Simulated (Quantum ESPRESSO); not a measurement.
# SiC (Moissanite 3C): a worked LO-TO splitting

Wanted: the LO mode of SiC (Moissanite 3C) from the TO mode and the field response.

Method: DFT LDA, scalar-relativistic, plane waves, JTH PAW pseudopotentials, in Quantum ESPRESSO 7.5.

### 1. The relaxed structure

It takes space group F-43m (No. 216, cubic). The conventional cell has a = 4.327 Å, b = 4.327 Å, c = 4.327 Å, α = 90.00°, β = 90.00°, γ = 90.00°. Si has 4 C at 1.87 Å nearest. Nearest to C lie 4 Si at 1.87 Å. Farther neighbours are not listed.

This is the cell after its relaxation at this level of theory, not the database cell from which that began.

### 2. What the response run gave

A linear-response run on the relaxed cell, with the response to an electric field; only its zone-centre results are used. Cutoff 60 Ry, k mesh 12×12×12.

What it wrote:

```text
[banners, grids, parts of the stress and lines that vanish by symmetry left out]
Program PHONON v.7.5
     Reading xml data from directory:

[...]
Exchange-correlation= PW
                           (   1   4   0   0   0   0   0)
[...]
kinetic-energy cut-off    =      60.0000  Ry
     charge density cut-off    =     480.0000  Ry
     convergence threshold     =      1.0E-18
[...]
Exchange-correlation= PW
                           (   1   4   0   0   0   0   0)
[...]
q = (   0.0000000   0.0000000   0.0000000 )
     25 Sym.Ops. (with q -> -q+G )
     G cutoff =  406.4604  (  24309 G-vectors)     FFT grid: ( 45, 45, 45)
     G cutoff =  203.2302  (   8609 G-vectors)  smooth grid: ( 30, 30, 30)
     number of k points=    72
[...]
Mode symmetry, T_d (-43m)  point group:
[...]
Dielectric constant
[...]
End of electric fields calculation
          Dielectric constant in cartesian axis
          (       6.934798410      -0.000000000      -0.000000000 )
          (       0.000000000       6.934798410       0.000000000 )
          (      -0.000000000       0.000000000       6.934798410 )
          Effective charges (d Force / dE) in cartesian axis without acoustic sum rule applied (asr)
           atom    1  Si    Mean Z*:        2.71014
      Ex  (        2.71014       -0.00000        0.00000 )
      Ey  (        0.00000        2.71014       -0.00000 )
      Ez  (        0.00000       -0.00000        2.71014 )
           atom    2  C     Mean Z*:       -2.71128
      Ex  (       -2.71128        0.00000       -0.00000 )
      Ey  (        0.00000       -2.71128       -0.00000 )
      Ez  (        0.00000        0.00000       -2.71128 )
          Effective charges Sum: Mean:       -0.00114
[...]
Effective charges (d Force / dE) in cartesian axis with asr applied:
           atom    1  Si    Mean Z*:        2.71071
[...]
atom    2  C     Mean Z*:       -2.71071
[...]
Representation #   1 modes #   1   2   3
[...]
End of self-consistent calculation
     Convergence has been achieved
     Representation #   2 modes #   4   5   6
[...]
End of self-consistent calculation
     Convergence has been achieved
[...]
Dielectric constant in cartesian axis
          (       6.934798410      -0.000000000      -0.000000000 )
          (       0.000000000       6.934798410       0.000000000 )
          (      -0.000000000       0.000000000       6.934798410 )
          Effective charges (d Force / dE) in cartesian axis without acoustic sum rule applied (asr)
           atom    1  Si    Mean Z*:        2.71014
      Ex  (        2.71014       -0.00000        0.00000 )
      Ey  (        0.00000        2.71014       -0.00000 )
      Ez  (        0.00000       -0.00000        2.71014 )
           atom    2  C     Mean Z*:       -2.71128
      Ex  (       -2.71128        0.00000       -0.00000 )
      Ey  (        0.00000       -2.71128       -0.00000 )
      Ez  (        0.00000        0.00000       -2.71128 )
          Effective charges Sum: Mean:       -0.00114
[...]
Effective charges (d Force / dE) in cartesian axis with asr applied:
           atom    1  Si    Mean Z*:        2.71071
[...]
atom    2  C     Mean Z*:       -2.71071
[...]
q = (    0.000000000   0.000000000   0.000000000 )
[...]
freq (    1) =       0.006230 [THz] =       0.207806 [cm-1]
     freq (    2) =       0.006230 [THz] =       0.207806 [cm-1]
     freq (    3) =       0.006230 [THz] =       0.207806 [cm-1]
     freq (    4) =      23.946940 [THz] =     798.783949 [cm-1]
     freq (    5) =      23.946940 [THz] =     798.783949 [cm-1]
     freq (    6) =      23.946940 [THz] =     798.783949 [cm-1]
[...]
Mode symmetry, T_d (-43m)  point group:
     freq (   1-   3) =          0.2  [cm-1]   --> T_2  G_15 P_4   I+R
     freq (   4-   6) =        798.8  [cm-1]   --> T_2  G_15 P_4   I+R

   JOB DONE.
```

| quantity | value |
| --- | --- |
| cell volume Ω (Å³) | 20.253 |
| mass of Si (u) | 28.085 |
| mass of C (u) | 12.011 |
| Born charge of Si, raw (e) | 2.710 |
| Born charge of C, raw (e) | -2.711 |
| ε∞ | 6.935 |
| ω(TO) after the sum rule (cm⁻¹) | 798.8 |

### 3. The calculation

The charges must sum to zero over the cell; taking off their mean, -0.001 e, leaves Z* = 2.711 e on Si. In the polar mode Si moves against C, so the reduced mass is μ = 28.09 × 12.01 / 40.10 = 8.413 u.

A longitudinal wave builds up a field that adds to the restoring force: ω(LO)² = ω(TO)² + 4π Z*² / (μ Ω ε∞), in Hartree atomic units. With μ = 15336 electron masses and Ω = 136.68 bohr³ the second term is 6.3524e-06 Ha², or 305988 cm⁻² (1 Ha = 219474.6 cm⁻¹).

So ω(LO) = √(638049 + 305988) = 971.6 cm⁻¹, and by the Lyddane-Sachs-Teller relation ε₀ = ε∞ (ω(LO)/ω(TO))² = 10.26.

### 4. Check against the program

The analysis program adds the same non-analytic term to the full matrix, here for q along (1 0 0).

What it wrote:

```text
[banner, memory and clock lines left out]
Program DYNMAT v.7.5

     Reading Dynamical Matrix from file g.dyn
     ...Force constants read
     ...epsilon and Z* read

     Polarizability (A^3 units)
     multiply by 0.335766 for Clausius-Mossotti correction
         9.565104    0.000000   -0.000000
        -0.000000    9.565104    0.000000
        -0.000000    0.000000    9.565104

     IR activities are in (D/A)^2/amu units

# mode   [cm-1]    [THz]      IR
    1     -0.00   -0.0000    0.0000
    2      0.00    0.0000    0.0000
    3      0.00    0.0000    0.0000
    4    798.78   23.9469   20.1503
    5    798.78   23.9469   20.1503
    6    971.62   29.1284   20.1503
```

ε₀ comes from the program's run without a direction of q.

| quantity | by hand | program |
| --- | --- | --- |
| ω(LO) (cm⁻¹) | 971.6 | 971.6 |
| ε₀ | 10.26 | 10.26 |

### 5. Results

| Property | Result |
| --- | --- |
| TO mode | 798.8 cm⁻¹ |
| LO mode | 971.6 cm⁻¹ |
| static dielectric constant | 10.26 |

What this shows: The LO mode of SiC (Moissanite 3C) lies at 972 cm⁻¹, 173 cm⁻¹ above the TO mode; the formula meets the program within 0.1 cm⁻¹, as it must for a cubic crystal with one polar mode. ω(LO)² − ω(TO)² goes with Z*²/ε∞: an error of 5 % in ε∞ would move the LO mode by 7.5 cm⁻¹, and semilocal functionals tend to overestimate ε∞. These are harmonic values at zero temperature, at the volume of this functional, for the structure held cubic; stability elsewhere in the zone is no part of this calculation.

Measured cost of this study's runs, whether or not they are used above (LDA, SiC, 2 atoms), on shared hosts:

| program | run | k-mesh | cutoff | hardware | runs | wall time |
| --- | --- | --- | --- | --- | --- | --- |
| Quantum ESPRESSO's pw.x | SCF | 8×8×8 | 60 Ry | 4 MPI ranks of AMD EPYC 7B13 (Zen 3) | 1 | 2.4 s |
| Quantum ESPRESSO's pw.x | cell relaxation | 10×10×10 | 72 Ry | 4 MPI ranks of AMD EPYC 7B13 (Zen 3) | 1 | 11 s |
| Quantum ESPRESSO's pw.x | SCF | 12×12×12 | 60 Ry | 4 MPI ranks of AMD EPYC 7B13 (Zen 3) | 5 | 3.8 to 4.3 s each |
| Quantum ESPRESSO's ph.x | phonons by linear response | 12×12×12 | 60 Ry | 4 MPI ranks of AMD EPYC 7B13 (Zen 3) | 5 | 28 to 31 s each |
| Quantum ESPRESSO's dynmat.x | zone-centre modes, IR and Raman | 12×12×12 | 60 Ry | 1 thread of AMD EPYC 7B13 (Zen 3) | 2 | 0.6 s each |

Each time is that of one step. Some steps read the files of earlier runs, which need not all be listed here.

[Host names and launcher messages were left out of these logs when they were recorded.]

[Logs are printed without paths, hosts, clocks, repeated set-up lines and the standing remarks that a program may print on its own settings, such as how far it seeks lower states.]

[Hosts, paths, dates, database ids (printed as entryN), source tags and the programs' standing remarks are cut or masked in the printed files.]
